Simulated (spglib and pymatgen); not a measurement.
Space group P6₃ (No. 173); a = b = 9.7715 Å, c = 5.8448 Å, α = β = 90.00°, γ = 120.00°

| atom | site | symmetry | x | y | z |
|---|---|---|---|---|---|
| Ho | 6c | 1 | 0.3584 | 0.2215 | 0.2513 |
| Cu | 2a | 3.. | 0.0000 | 0.0000 | 0.1840 |
| Ge | 2b | 3.. | 0.3333 | 0.6667 | 0.3328 |
| S | 6c | 1 | 0.1030 | 0.2595 | 0.2019 |
| S | 2b | 3.. | 0.6667 | 0.3333 | 0.4576 |
| S | 6c | 1 | 0.0975 | 0.5759 | 0.4934 |

Question: List all atoms of the conventional cell.

Answer: 24 atoms, in fractional coordinates:

```csv
atom,x,y,z
Ho,0.1369,0.3584,0.7513
Ho,0.2215,0.8631,0.7513
Ho,0.3584,0.2215,0.2513
Ho,0.6416,0.7785,0.7513
Ho,0.7785,0.1369,0.2513
Ho,0.8631,0.6416,0.2513
Cu,0.0000,0.0000,0.1840
Cu,0.0000,0.0000,0.6840
Ge,0.3333,0.6667,0.3328
Ge,0.6667,0.3333,0.8328
S,0.1030,0.2595,0.2019
S,0.1565,0.8970,0.2019
S,0.2595,0.1565,0.7019
S,0.7405,0.8435,0.2019
S,0.8435,0.1030,0.7019
S,0.8970,0.7405,0.7019
S,0.3333,0.6667,0.9576
S,0.6667,0.3333,0.4576
S,0.0975,0.5759,0.4934
S,0.4241,0.5216,0.4934
S,0.4784,0.9025,0.4934
S,0.5216,0.0975,0.9934
S,0.5759,0.4784,0.9934
S,0.9025,0.4241,0.9934
```

The structure is the DFT-relaxed one (GGA, GGA+U or r2SCAN) of Materials Project entry mp-555509. Analysis: spglib and pymatgen, 0.01 Å.
